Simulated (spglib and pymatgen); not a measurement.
**SnBr2: one structure**

```cif
data_Br8Sn4
_chemical_formula_sum 'Sn4 Br8'
_space_group_name_H-M_alt 'Pnma'
_space_group_IT_number 62
_space_group_name_Hall '-P 2ac 2n'
_cell_length_a 8.76487
_cell_length_b 4.23954
_cell_length_c 10.70068
_cell_angle_alpha 90.000
_cell_angle_beta 90.000
_cell_angle_gamma 90.000
loop_
_space_group_symop_operation_xyz
  'x, y, z'
  '-x, -y, -z'
  '-x+1/2, -y, z+1/2'
  'x+1/2, y, -z+1/2'
  'x+1/2, -y+1/2, -z+1/2'
  '-x+1/2, y+1/2, z+1/2'
  '-x, y+1/2, -z'
  'x, -y+1/2, z'
loop_
_atom_site_label
_atom_site_type_symbol
_atom_site_symmetry_multiplicity
_atom_site_Wyckoff_symbol
_atom_site_fract_x
_atom_site_fract_y
_atom_site_fract_z
_atom_site_occupancy
Sn1 Sn 4 c 0.11522 0.75000 0.16551 1
Br1 Br 4 c 0.16578 0.25000 0.95019 1
Br2 Br 4 c 0.48778 0.25000 0.18651 1
```

**Question.** List the strongest reflections for neutron radiation (λ = 1.5401 Å).

**Answer.** Simulated powder pattern, neutron, λ = 1.5401 Å (kinematic, ideal powder, no thermal factors, coherent scattering alone; the 30 strongest lines at most, above 1 %, up to 2θ = 90°):

```tsv
2θ (°)	d (Å)	I/Imax (%)	hkl
13.04	6.781	17	(101)
24.74	3.595	15	(111)
26.26	3.390	30	(202)
28.70	3.107	100	(112)
30.47	2.931	32	(211)
31.71	2.818	41	(301)
32.78	2.729	21	(013)
33.82	2.648	45	(212)
34.37	2.606	30	(113)
35.03	2.559	27	(104)
41.16	2.191	24	(114)
42.60	2.120	40	(020)
46.61	1.947	15	(410)
47.21	1.923	20	(205)
47.42	1.915	51	(411)
50.74	1.797	18	(222)
51.00	1.789	30	(314)
54.07	1.694	32	(321)
56.30	1.632	23	(124)
58.61	1.573	21	(503)
60.04	1.539	17	(216)
62.94	1.475	16	(513)
65.46	1.424	24	(225)
69.56	1.350	22	(132)
75.11	1.263	31	(523)+(331)
79.66	1.202	31	(417)
81.44	1.180	23	(431)
83.15	1.160	19	(615)
84.17	1.149	15	(334)
85.80	1.131	17	(028)
```

Structure: Materials Project mp-29862, relaxed with DFT. Worked out with spglib and pymatgen to 0.01 Å.
